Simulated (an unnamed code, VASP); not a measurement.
# InBPt2: VASP beside the unnamed code

Wanted: the spread between two codes on one cell, functional and k mesh. The cell is generated by rule, not measured, and may not be a known phase. Of the first pair: The cell is taken from a series of runs on this material, whose earlier steps may have relaxed, scaled, displaced or heated it; both programs get it as it stands.

Program: the unnamed code. Level of theory: plane waves, with VASP 6.6.1 beside it; LDA. Results are calculated unless marked as measured.

## Step 1: Starting point

Symmetry: P-6m2, No. 187, hexagonal system. The conventional cell has a = 3.066 Å, b = 3.066 Å, c = 6.991 Å, α = 90.00°, β = 90.00°, γ = 120.00°. B has 6 Pt at 2.20 Å nearest. Nearest to In lie 6 Pt at 2.81 Å and 6 In at 3.07 Å. Nearest to Pt lie 3 B at 2.20 Å and 1 Pt at 2.62 Å and 3 In at 2.81 Å. Farther neighbours are not listed.

As a file:

```cif
data_structure
_symmetry_space_group_name_H-M 'P 1'
_symmetry_Int_Tables_number 1
_cell_length_a 3.0665
_cell_length_b 3.0665
_cell_length_c 6.9915
_cell_angle_alpha 90.000
_cell_angle_beta 90.000
_cell_angle_gamma 120.000
_cell_volume 56.93
loop_
_atom_site_label
_atom_site_type_symbol
_atom_site_fract_x
_atom_site_fract_y
_atom_site_fract_z
_atom_site_occupancy
B1 B 0.33333 0.66667 0.25000 1
In2 In 0.66667 0.33333 0.75000 1
Pt3 Pt 0.00000 0.00000 0.06244 1
Pt4 Pt 0.00000 0.00000 0.43756 1
```

## Step 2: unnamed code: relaxation of cell and atoms, LDA, pair 1

Unnamed-code runs on norm-conserving files, of PseudoDojo where its log says so.

The relaxed volume is the usual yardstick between codes: in a stiff, nearly cubic crystal its relative difference is about their pressure difference at one cell divided by the bulk modulus.

input.yaml reads:

```yaml
crystal:
  lattice:
    - [3.0664627915, 0.0, 0.0]
    - [-1.5332313958, 2.6556346772, 0.0]
    - [0.0, 0.0, 6.9914528109]
  atoms:
    - { symbol: B, position: [0.3333333333, 0.6666666667, 0.25] }
    - { symbol: In, position: [0.6666666667, 0.3333333333, 0.75] }
    - { symbol: Pt, position: [0.0, 0.0, 0.062439491] }
    - { symbol: Pt, position: [0.0, 0.0, 0.437560509] }
kpoints:
  mp_grid: { grid: [15, 15, 6] }
hamiltonian:
  xc: lda
  pseudopotentials: { kind: nc }
scf:
  occupations: { method: methfessel_paxton, width: 0.2 }
output:
  forces: true
  stress: true
  eigenvalues: true
relax:
  adjacent_minimum: "off"
  f_tol: 0.001
  max_steps: 60
  cell: { stress_tol: 0.01 }
```

The run is started by

```console
$ dft run input.yaml --threads 8 --pin off --max-ram 14336MiB --backend cpu --events-out ev --progress --plain --runs-dir out
```

Numbers of over 12 decimals in the logs are rounded to 6 here.

The log of the run:

```text
Engine: dft, x86_64-unknown-linux-gnu
Pseudopotentials: kind: nc
Pseudopotential: B, nc, valence charge 3, recommended cutoff 1034.032677 eV (normal), B.nc.paw (PseudoDojo's, or run here from an input of PseudoDojo's: the run reads no file of this project's for it)
Pseudopotential: In, nc, valence charge 13, recommended cutoff 952.398519 eV (normal), In.nc.paw (PseudoDojo's, or run here from an input of PseudoDojo's: the run reads no file of this project's for it)
Pseudopotential: Pt, nc, valence charge 18, recommended cutoff 1142.878222 eV (normal), Pt.nc.paw (PseudoDojo's, or run here from an input of PseudoDojo's: the run reads no file of this project's for it)
Functional definition: SPW92
  exchange = slater_x
  correlation = pw_c
Crystal: 4 atoms, lattice volume = 56.934 Å³
Basis set: ecut = 1142.878222 eV, 5049 PW (Γ)
Bands: 32, of which v1, the nominal top of the filled ones, is band 26 counted from 1 (25 counted from 0)
Symmetry: 12 space group operations
Space group: P-6m2 (ITA 187), of the structure as read, at distance tolerance 3.8e-5 Å
k-points: 108 of 1350 (time reversal used)
Non-local potential: B, projectors of the file, l = 0: 2, l = 1: 2
Non-local potential: In, projectors of the file, l = 0: 2, l = 1: 2, l = 2: 2
Non-local potential: Pt, projectors of the file, l = 0: 2, l = 1: 2, l = 2: 2, l = 3: 2
Initial density: superposition of atomic densities (chi_scale 0.1, normalization cell, long waves kept (reshape's long-wave potential 0.26 eV rms))
Initial wavefunctions: pseudopotential atomic-orbital guess
Functional: x = slater, c = lda
SCF iter   1: F=—  HF=-9000.570462 eV  |F-HF|=—  |Δ(HF+E_count)|=         —  Δρ=1.44e-1  dr2=2.01e1  ethr=3.10e-3  ⟨swp⟩=5.8  Hψ=13568  notcnv=0
preconditioner: auto → Kerker (q_TF=auto, 2.687 Å⁻¹)  [metal: Δε(μ)=0.007 eV  Ē_g=11.919 eV  σ=0.200 eV  W_gap=0.03  n_scr=22 (ndim 8)  ℏωp=29.5 eV  f_vac=0.000  D(μ)=1.95/eV (n_scr^D=10)]
SCF iter   2: F=—  HF=-8996.950016 eV  |F-HF|=—  |Δ(HF+E_count)|=    3.62e0  S|Δr|=    0.00e0  Δρ=3.21e-2  dr2=1.77e0  ethr=3.10e-3  ⟨swp⟩=3.0  Hψ=7926  notcnv=0  defer=120
SCF iter   3: F=—  HF=-8996.732827 eV  |F-HF|=—  |Δ(HF+E_count)|=   2.17e-1  S|Δr|=    0.00e0  Δρ=1.40e-2  dr2=5.00e-1  ethr=3.10e-3  ⟨swp⟩=1.1  Hψ=4253  notcnv=0  defer=120
SCF iter   4: F=—  HF=-8996.644608 eV  |F-HF|=—  |Δ(HF+E_count)|=   8.82e-2  S|Δr|=    0.00e0  Δρ=3.19e-3  dr2=7.66e-3  ethr=9.61e-4  ⟨swp⟩=2.0  Hψ=4426  notcnv=0  defer=120
SCF iter   5: F=—  HF=-8996.642741 eV  |F-HF|=—  |Δ(HF+E_count)|=   1.87e-3  S|Δr|=    0.00e0  Δρ=8.36e-4  dr2=8.74e-4  ethr=1.47e-5  ⟨swp⟩=2.8  Hψ=6961  notcnv=0  defer=130
SCF iter   6: F=—  HF=-8996.642539 eV  |F-HF|=—  |Δ(HF+E_count)|=   2.02e-4  S|Δr|=    0.00e0  Δρ=1.76e-4  dr2=1.27e-5  ethr=1.68e-6  ⟨swp⟩=2.0  Hψ=4600  notcnv=0  defer=130
SCF iter   7: F=—  HF=-8996.642397 eV  |F-HF|=—  |Δ(HF+E_count)|=   1.42e-4  S|Δr|=    0.00e0  Δρ=4.30e-5  dr2=1.01e-6  ethr=2.44e-8  ⟨swp⟩=3.9  Hψ=8003  notcnv=0  defer=131
SCF iter   8: F=-8996.642396 eV  HF=-8996.642396 eV  |F-HF|=1.62e-8  |Δ(HF+E_count)|=   1.77e-7  S|Δr|=    0.00e0  Δρ=9.30e-6  dr2=3.57e-8  ethr=1.92e-10  ⟨swp⟩=15.8  Hψ=23659  notcnv=0
SCF 1 converged in 8 iterations: F = -8996.642396 eV  dr2 = 3.57e-8
relax step   1: F+E_penalty+E_count = -8996.64239639 eV  Δ(F+E_penalty+E_count) = +0.000e0 eV  max|allowed force component| = 8.159e-4 eV/Å  Δτ_max = 0.0000 Å  P = -0.006 GPa  Ω = 56.934 Å³  (8 SCF iters, dr2 threshold 1.00e-7 eV, accepted)
[...]
relax step   2: F+E_penalty+E_count = -8996.64240481 eV  Δ(F+E_penalty+E_count) = -8.414e-6 eV  max|allowed force component| = 1.479e-3 eV/Å  Δτ_max = 0.0003 Å  P = -0.012 GPa  Ω = 56.929 Å³  energy of the carried Pulay correction = +8.575e-7 eV  (5 SCF iters, dr2 threshold 1.07e-8 eV, accepted)
[...]
relax step   3: F+E_penalty+E_count = -8996.64240615 eV  Δ(F+E_penalty+E_count) = -1.342e-6 eV  max|allowed force component| = 1.253e-4 eV/Å  Δτ_max = 0.0000 Å  P = +0.004 GPa  Ω = 56.927 Å³  energy of the carried Pulay correction = +1.148e-6 eV  (3 SCF iters, dr2 threshold 4.02e-9 eV, accepted)
[...]
relax step   4: F+E_penalty+E_count = -8996.64240486 eV  Δ(F+E_penalty+E_count) = +1.291e-6 eV  max|allowed force component| = 1.208e-4 eV/Å  Δτ_max = 0.0000 Å  P = +0.004 GPa  Ω = 56.927 Å³  stress off target by 4.10e-3 GPa  SCF on the basis re-selected at this cell (its energy is not comparable with the rows above)  (7 SCF iters)
basis re-selected at this cell: Δ(F+E_penalty+E_count) = +1.291e-6 eV, ΔP = -0.000 GPa vs the last step (what re-selecting the basis moved, of the pressure what is left beyond the Pulay correction that the steps carried, after the strain that the cell walked since its last selection, with what the two solves' SCF thresholds leave and, on support functions, any second-order correction that the steps lacked; it is no m [...]
SCF converged after 7 iterations
Stability not checked: this state was not tested for a lower state beside it, because cold or Methfessel-Paxton smearing, or corrected tetrahedra, fill the levels in a way that the test cannot read (fill_not_monotonic; see scf.lower_state_search)
Free energy (F): -8996.642405 eV
Harris-Foulkes:  -8996.642405 eV  (|F-HF|=1.82e-12)
Internal energy: -8996.640948 eV  (E = F + TS)
E sigma→0 (E₀):  -8996.642041 eV
Entropy (-TS):   -0.001457 eV (-0.364 meV/atom)
Fermi energy:    18.721610 eV
Step filling:    the computed levels leave a gap of 0.0075 eV = 0.0 smearing widths at the electron count; against every level under it full and every level over it empty, smearing changes F+E_penalty+E_count by -0.724 meV and its σ→0 estimate by -0.360 meV
--- Per-component energies (eV) ---
  E_band       = -321.415350
  E_kinetic    = 3220.529777
  E_local      = -5500.141001  (includes V_loc(G=0)·N_el)
  E_nonlocal   = 28.230319
  E_hartree    = 1608.225359
  E_xc         = -1860.466219
  E_vxc        = -1286.485181  (∫ρ·V_xc dr)
  E_ewald      = -6493.019183
  E_smearing   = -0.001457  (= −TS)
  E_closure    = 0.000000  (closes the sum)
  Σ components = -8996.642405   (vs F -8996.642405, Δ=0.00e0)
--- Forces (eV/Å), atoms counted from 1 ---
  atom   1  B      0.00000000     0.00000000    -0.00000000
  atom   2  In    -0.00000000    -0.00000000     0.00000000
  atom   3  Pt    -0.00000000     0.00000000     0.00012079
  atom   4  Pt     0.00000000     0.00000000    -0.00012079
  max |Σ_I F_I| component: 3.15e-16 eV/Å
--- Stress (GPa, compression-positive) ---
        0.003273       0.000000       0.000000
       -0.000000       0.003273      -0.000000
        0.000000      -0.000000       0.004102
  P = ⅓ Tr σ = 0.0035 GPa (0.035 kbar)
--- Band table (eV; the first three rows and the last of 108) ---
  k-point 0: bands = [... 22 lower, 15.3559, 15.3559, 16.7611, 16.7611, 21.1430, 23.6788, 24.2589, 24.2589, ... 2 higher]
  k-point 1: bands = [... 22 lower, 15.3512, 15.3512, 16.7550, 16.7550, 20.7328, 24.1747, 24.3082, 24.3082, ... 2 higher]
  k-point 2: bands = [... 22 lower, 15.3408, 15.3408, 16.7436, 16.7436, 20.1146, 24.4090, 24.4090, 25.0086, ... 2 higher]
  k-point 107: bands = [... 22 lower, 15.8560, 17.3094, 18.6314, 19.3585, 19.5974, 19.6312, 20.4278, 23.0649, ... 2 higher]
--- Relaxed structure (3 steps of the walk, 3 accepted, 1 SCFs on fresh bases) ---
  F+E_penalty+E_count = -8996.64240486 eV   max|allowed force component| = 1.208e-4 eV/Å   (the final SCF, on the basis selected at the relaxed cell)
  cell:  # Å, volume = 56.9269 Å³
    - [3.065660, 2.8860037576561033e-11, 0]
    - [-1.532830, 2.654939, 0]
    - [0, 0, 6.994214]
  atoms:
    - { symbol: B, position: [0.333333, 0.666667, 0.250000] }
    - { symbol: In, position: [0.666667, 0.333333, 0.750000] }
    - { symbol: Pt, position: [0, 0, 0.062471] }
    - { symbol: Pt, position: [0, 0, 0.437529] }
```

Run time: 21 s. Hardware: 8 threads of Intel Xeon Platinum 8488C (Sapphire Rapids), shared host; peak memory 1 GiB.

## Step 3: VASP: relaxation of cell and atoms, LDA, pair 1

The same cell, functional (in two slightly different forms), mesh and smearing now go to VASP, with its own data sets.

Lines of VASP's logs that name or quote its potential files are left out.

INCAR reads:

```
SYSTEM = InBPt2
PREC = Accurate
ENCUT = 500
EDIFF = 1E-07
NELM = 120
ISMEAR = 1
SIGMA = 0.2
LREAL = .FALSE.
ALGO = Normal
GGA = CA
NBANDS = 24
LASPH = .TRUE.
LORBIT = 11
LWAVE = .FALSE.
LCHARG = .FALSE.
ISIF = 3
IBRION = 2
NSW = 80
EDIFFG = -0.005
GGA_COMPAT = .FALSE.
NELMIN = 4
KPAR = 2
```

POSCAR reads:

```
InBPt2
1.0
    3.0664630000      0.0000000000      0.0000000000
   -1.5332310000      2.6556350000      0.0000000000
    0.0000000000      0.0000000000      6.9914530000
B In Pt
1 1 2
Direct
    0.3333331619      0.6666665411      0.2499999642
    0.6666665120      0.3333334589      0.7500000358
    0.0000000000      0.0000000000      0.0624395244
    0.0000000000      0.0000000000      0.4375605471
```

KPOINTS reads:

```
Automatic mesh
0
Gamma
15 15 6
0 0 0
```

Potentials, in the order of the species: B, In_d and Pt (LDA family, release 64).

The run is started by

```console
$ mpirun -np 2 vasp_std
```

The log of the run:

```text
[banner, memory and clock lines left out]
running    2 mpi-ranks, on    1 nodes
 distrk:  each k-point on    1 cores,    2 groups
 distr:  one band on    1 cores,    1 groups

 POSCAR found type information on POSCAR B InPt
 POSCAR found :  3 types and       4 ions
 LDA part: xc-table for (Slater(with rela. corr.)+CA(PZ))
 , standard interpolation
 POSCAR, INCAR and KPOINTS ok, starting setup
 FFT: planning ... GRIDC
 FFT: planning ... GRID_SOFT
 FFT: planning ... GRID
 WAVECAR not read
 entering main loop
       N       E                     dE             d eps       ncg     rms          rms(c)
DAV:   1     0.282645342851E+03    0.28265E+03   -0.16969E+04  5216   0.180E+03
DAV:   2    -0.729718744125E+01   -0.28994E+03   -0.27565E+03  5696   0.435E+02
DAV:   3    -0.282684228724E+02   -0.20971E+02   -0.20530E+02  6224   0.111E+02
DAV:   4    -0.287747651734E+02   -0.50634E+00   -0.50574E+00  6024   0.169E+01
DAV:   5    -0.287941789714E+02   -0.19414E-01   -0.19413E-01  7840   0.338E+00    0.210E+01
DAV:   6    -0.269061152390E+02    0.18881E+01   -0.68495E+00  6016   0.198E+01    0.800E+00
DAV:   7    -0.267946097307E+02    0.11151E+00   -0.75283E-01  6376   0.804E+00    0.456E+00
DAV:   8    -0.267570404602E+02    0.37569E-01   -0.57687E-02  6576   0.179E+00    0.948E-01
DAV:   9    -0.267549122043E+02    0.21283E-02   -0.49767E-03  6344   0.606E-01    0.341E-01
DAV:  10    -0.267547984502E+02    0.11375E-03   -0.95399E-04  7288   0.367E-01    0.103E-01
DAV:  11    -0.267547919936E+02    0.64566E-05   -0.49508E-05  7240   0.751E-02    0.227E-02
DAV:  12    -0.267547882225E+02    0.37711E-05   -0.14989E-05  7392   0.534E-02    0.318E-03
DAV:  13    -0.267547881329E+02    0.89631E-07   -0.11601E-06  6096   0.736E-03    0.239E-03
DAV:  14    -0.267547881326E+02    0.25921E-09   -0.57436E-08  4160   0.220E-03
   1 F= -.26754788E+02 E0= -.26754284E+02  d E =-.267548E+02
[...]
2 F= -.26752513E+02 E0= -.26751918E+02  d E =0.227488E-02
[...]
3 F= -.26755481E+02 E0= -.26754946E+02  d E =-.692707E-03
[...]
4 F= -.26755481E+02 E0= -.26754947E+02  d E =-.692586E-03
[...]
5 F= -.26755506E+02 E0= -.26754972E+02  d E =-.253558E-04
 trial-energy change:   -0.000025  1 .order   -0.000026   -0.000043   -0.000008
 step:   1.0623(harm=  1.0623)  dis= 0.00108  next Energy=   -26.755507 (dE=-0.266E-04)
 bond charge predicted
       N       E                     dE             d eps       ncg     rms          rms(c)
DAV:   1    -0.267555075852E+02   -0.14736E-05   -0.49629E-04  5208   0.134E-01    0.103E-02
DAV:   2    -0.267555069569E+02    0.62831E-06   -0.13308E-05  6904   0.314E-02    0.344E-03
DAV:   3    -0.267555067108E+02    0.24610E-06   -0.63058E-07  6480   0.896E-03    0.190E-03
DAV:   4    -0.267555066239E+02    0.86835E-07   -0.17843E-07  3880   0.463E-03
   6 F= -.26755507E+02 E0= -.26754972E+02  d E =-.259051E-04
 curvature:  -0.53 expect dE=-0.470E-05 dE for cont linesearch -0.383E-07
 trial: gam= 0.21438 g(F)=  0.126E-05 g(S)=  0.759E-05 ort =-0.190E-05 (trialstep = 0.904E+00)
 search vector abs. value=  0.103E-04
 reached required accuracy - stopping structural energy minimisation
```

OUTCAR, selected parts (step 3):

```text
ion  position               nearest neighbor table
   1  0.333  0.667  0.250-   3 2.20   3 2.20   4 2.20   4 2.20   3 2.20   4 2.20
   2  0.667  0.333  0.750-   3 2.81   4 2.81   3 2.81   4 2.81   3 2.81   4 2.81
   3  0.000  0.000  0.062-   1 2.20   1 2.20   1 2.20   4 2.62   2 2.81   2 2.81   2 2.81
   4  0.000  0.000  0.438-   1 2.20   1 2.20   1 2.20   3 2.62   2 2.81   2 2.81   2 2.81

  LATTYP: Found a hexagonal cell.
 ALAT       =     3.0664630000
 C/A-ratio  =     2.2799730504

 Subroutine GETGRP returns: Found 12 space group operations
 (whereof  6 operations were pure point group operations)

The static configuration has the point symmetry C_3v.
 The point group associated with its full space group is D_3h.

 Found    108 irreducible k-points:

   k-points           NKPTS =    108   k-points in BZ     NKDIM =    108   number of bands    NBANDS=     24

   dimension x,y,z NGX =    24 NGY =   24 NGZ =   54
   dimension x,y,z NGXF=    48 NGYF=   48 NGZF=  108

   ENCUT  =  500.0 eV  36.75 Ry    6.06 a.u.   5.59  5.59 12.75*2*pi/ulx,y,z

   NELECT =      36.0000    total number of electrons

 k-points in reciprocal lattice and weights: Automatic mesh
   0.00000000  0.00000000  0.00000000       0.001
   0.06666667  0.00000000  0.00000000       0.004
   0.13333333  0.00000000  0.00000000       0.004
   0.20000000  0.00000000  0.00000000       0.004
   0.26666667  0.00000000  0.00000000       0.004
   0.33333333  0.00000000  0.00000000       0.004
   0.40000000  0.00000000  0.00000000       0.004
   0.46666667  0.00000000  0.00000000       0.004
   0.06666667  0.06666667  0.00000000       0.004
[...]
0.33333333  0.26666667  0.50000000       0.009
   0.33333333  0.33333333  0.50000000       0.001

 average (electrostatic) potential at core
       1 -27.8913       2 -90.3277       3 -63.8355       4 -63.8355

 E-fermi :  10.5584

 k-point     1 :       0.0000    0.0000    0.0000
  band No.  band energies     occupation
    ...
     14       7.1088      2.00000
     15       7.1927      2.00000
     16       7.1927      2.00000
     17       8.5817      2.00000
     18       8.5817      2.00000
     19      12.9705     -0.00000
     20      15.5081      0.00000
     21      16.0717      0.00000
     22      16.0717      0.00000
     23      20.9081      0.00000
    ...

 k-point     2 :       0.0667    0.0000    0.0000
  band No.  band energies     occupation
    ...
     14       7.1590      2.00000
     15       7.1972      2.00000
     16       7.2113      2.00000
     17       8.5569      2.00000
     18       8.5702      2.00000
     19      13.1646     -0.00000
     20      15.5495      0.00000
     21      15.9698      0.00000
     22      16.0577      0.00000
     23      20.8234      0.00000
    ...

 k-point     3 :       0.1333    0.0000    0.0000
  band No.  band energies     occupation
    ...
     14       7.2477      2.00000
     15       7.2617      2.00000
     16       7.3518      2.00000
     17       8.5295      2.00000
     18       8.5390      2.00000
     19      13.6813     -0.00000
     20      15.3503      0.00000
     21      15.9618      0.00000
     22      15.9752      0.00000
     23      19.1217      0.00000
    ...

  Total       -0.0116481     -0.0116481      0.0189154     -0.0000000      0.0000000      0.0000000
  in kB       -0.3264598     -0.3264598      0.5301388     -0.0000001      0.0000000      0.0000000
  external PRESSURE =      -0.0409269 kB  Pullay stress =       0.0000000 kB

  energy-cutoff  :      500.00
  volume of cell :       57.17
      direct lattice vectors                 reciprocal lattice vectors
     3.069541817  0.000000001 -0.000000000     0.325781520  0.188089977 -0.000000000
    -1.534770408  2.658301334  0.000000000    -0.000000000  0.376180077 -0.000000000
     0.000000000  0.000000000  7.005827330     0.000000000  0.000000000  0.142738317

 POSITION                                       TOTAL-FORCE (eV/Angst)
 -----------------------------------------------------------------------------------
      0.00000      1.77220      1.75146        -0.000000      0.000000     -0.000000
      1.53477      0.88610      5.25437         0.000000     -0.000000      0.000000
     -1.53477      2.65830      0.43787        -0.000000      0.000000     -0.003609
      0.00000      0.00000      3.06505        -0.000000      0.000000      0.003609
 -----------------------------------------------------------------------------------
    total drift:                                0.000217     -0.000095     -0.000311

  FREE ENERGIE OF THE ION-ELECTRON SYSTEM (eV)
  ---------------------------------------------------
  free  energy   TOTEN  =       -26.7555066239 eV

  energy  without entropy=      -26.7539034135  energy(sigma->0) =      -26.75497222

 reached required accuracy - stopping structural energy minimisation

 total charge
# of ion       s       p       d       tot
------------------------------------------
    1        0.668   1.066   0.000   1.734
    2        0.871   0.799   9.909  11.579
    3        0.673   0.659   8.196   9.528
    4        0.673   0.659   8.196   9.528
--------------------------------------------------
tot          2.885   3.182  26.301  32.368

[... 3 further parts left out ...]
```

CONTCAR:

```
InBPt2
   1.00000000000000
     3.0695418172974409    0.0000000005796849   -0.0000000000000000
    -1.5347704076446842    2.6583013341317812    0.0000000000000000
     0.0000000000000000    0.0000000000000000    7.0058273304323437
  B               In              Pt
     1     1     2
Direct
     0.3333331619000006    0.6666665410999997    0.2499999642000006
     0.6666665119999990    0.3333334589000003    0.7500000357999994
     0.0000000000000000    1.0000000000000000    0.0625003795670324
     0.0000000000000000    0.0000000000000000    0.4374996919329646
```

## Step 4: Side by side

Known differences besides the potentials themselves: the two LDA forms differ slightly; the data sets hold 52 valence electrons in the unnamed code (on norm-conserving files, of PseudoDojo where its log says so) and 36 in VASP; the cutoff is 1142.88 eV in the unnamed code and 500 eV in VASP; VASP's log shows a relativistic correction to its local exchange, the unnamed code's none; the unnamed code adds a Pulay correction to the stress that steers its cell, VASP none. Total energies have different zeros and are not compared.

Compared:

| quantity | unnamed code | VASP | difference |
| --- | --- | --- | --- |
| volume (Å³) | 56.93 | 57.17 | -0.42 % |
| edge a after relaxation, in the typed setting (Å) | 3.066 | 3.070 | -0.12 % |
| edge c after relaxation, in the typed setting (Å) | 6.994 | 7.006 | -0.17 % |

(Continued in part 2 of 2.)

[Lines on the potential files, build, host, timing and source positions are cut from VASP's logs without a mark.]

[Logs are printed without paths, hosts, clocks, repeated set-up lines and the standing remarks that a program may print on its own settings, such as how far it seeks lower states.]

[Hosts, paths, dates, database ids (printed as entryN), source tags and the programs' standing remarks are cut or masked in the printed files.]

[VASP runs that did not converge can be left out without a line of their own.]
